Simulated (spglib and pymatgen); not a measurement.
Y₃Cu₃Sb₄: one structure

The cell below is in an arbitrary setting: basis, origin, orientation and order of atoms are not standard.

```yaml
crystal:
  lattice:
    - [-9.56780, 9.56780, 0.00000]
    - [0.00000, 9.56780, 0.00000]
    - [-4.78390, 14.35170, -4.78390]
  atoms:
    - { symbol: Cu, position: [0.29292, 0.75566, 0.44819] }
    - { symbol: Cu, position: [0.16792, 0.75566, 0.94819] }
    - { symbol: Cu, position: [0.79292, 0.00566, 0.44819] }
    - { symbol: Cu, position: [0.66792, 0.13066, 0.19819] }
    - { symbol: Cu, position: [0.41792, 0.00566, 0.94819] }
    - { symbol: Cu, position: [0.91792, 0.13066, 0.69819] }
    - { symbol: Sb, position: [0.54292, 0.81518, 0.60593] }
    - { symbol: Sb, position: [0.88518, 0.63066, 0.10593] }
    - { symbol: Sb, position: [0.70066, 0.78840, 0.79045] }
    - { symbol: Sb, position: [0.04292, 0.28840, 0.79045] }
    - { symbol: Sb, position: [0.54292, 0.81518, 0.10593] }
    - { symbol: Sb, position: [0.38518, 0.63066, 0.60593] }
    - { symbol: Sb, position: [0.20066, 0.28840, 0.29045] }
    - { symbol: Sb, position: [0.04292, 0.78840, 0.29045] }
    - { symbol: Y, position: [0.16792, 0.13066, 0.19819] }
    - { symbol: Y, position: [0.79292, 0.50566, 0.44819] }
    - { symbol: Y, position: [0.91792, 0.50566, 0.94819] }
    - { symbol: Y, position: [0.29292, 0.25566, 0.44819] }
    - { symbol: Y, position: [0.66792, 0.25566, 0.94819] }
    - { symbol: Y, position: [0.41792, 0.13066, 0.69819] }
```

### Question
Determine the space group and list the independent atoms.

### Answer
Cubic, point group -43m, Pearson symbol cI40; the primitive cell holds 20 atoms. Sites, in one of the equivalent choices of origin:

Space group I-43d (No. 220); a = b = c = 9.568 Å, α = β = γ = 90.00°

```
atom  site  symmetry       x       y       z
----  ----  --------  ------  ------  ------
Y      12b      -4..  0.1250  0.5000  0.2500
Cu     12a      -4..  0.0000  0.2500  0.3750
Sb     16c       .3.  0.1711  0.1711  0.1711
```

Structure: Materials Project mp-1106051, relaxed with DFT. By spglib and pymatgen, symprec 0.01 Å.
